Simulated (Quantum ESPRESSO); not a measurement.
## Rb3LuCl6: field gradients at the nuclei

```xyz
10
Lattice="0.0000 5.6921 5.6921 5.6921 0.0000 5.6921 5.6921 5.6921 0.0000" Properties=species:S:1:pos:R:3 pbc="T T T"
Rb     8.5381     8.5381     8.5381
Rb     2.8460     2.8460     2.8460
Rb     5.6921     5.6921     5.6921
Lu     0.0000     0.0000     0.0000
Cl     2.5798     5.6921     5.6921
Cl     8.8044     5.6921     5.6921
Cl     5.6921     2.5798     5.6921
Cl     5.6921     8.8044     5.6921
Cl     5.6921     5.6921     2.5798
Cl     5.6921     5.6921     8.8044
```
The geometry is a computed Materials Project entry, not a measured one. It is Rb3LuCl6 in Fm-3m; whether this form has been observed was not checked. Stability against distortions was not tested. Forces on the atoms reach 0.24 eV/Å at this level. The run has no spin polarisation.

Principal values are ordered |Vxx| ≤ |Vyy| ≤ |Vzz|, η = (Vxx − Vyy)/Vzz, and C_Q = eQVzz/h is given by its size. Cores are frozen. Against all-electron runs on small test molecules, this scheme's |Vzz| missed by −3 to −9 % on Cl. Static lattice: thermal averaging is not included.

Quadrupole moments taken as inputs (sizes, barn, from the tables of PySCF and pymatgen): ⁸⁵Rb 0.276, ¹⁷⁵Lu 3.49, ³⁵Cl 0.0817.

### Question
What do the calculations give at each independent site (field gradients by PBE PAW (JTH datasets; density from pw.x of a modified build of Quantum ESPRESSO, gradients reconstructed from it by a script), 25 Ha, k-mesh 4×4×4 through Γ)?

### Answer
```csv
site,site symmetry,Vzz (a.u.),η_Q,∣C_Q∣ (MHz)
"Rb1 (atoms 1, 2)",-43m,0,–,0 (⁸⁵Rb)
Rb2 (atom 3),m-3m,0,–,0 (⁸⁵Rb)
Lu (atom 4),m-3m,0,–,0 (¹⁷⁵Lu)
"Cl (atoms 5, 6, 7, 8, 9, 10)",4mm,0.357,0.00,6.86 (³⁵Cl)
```
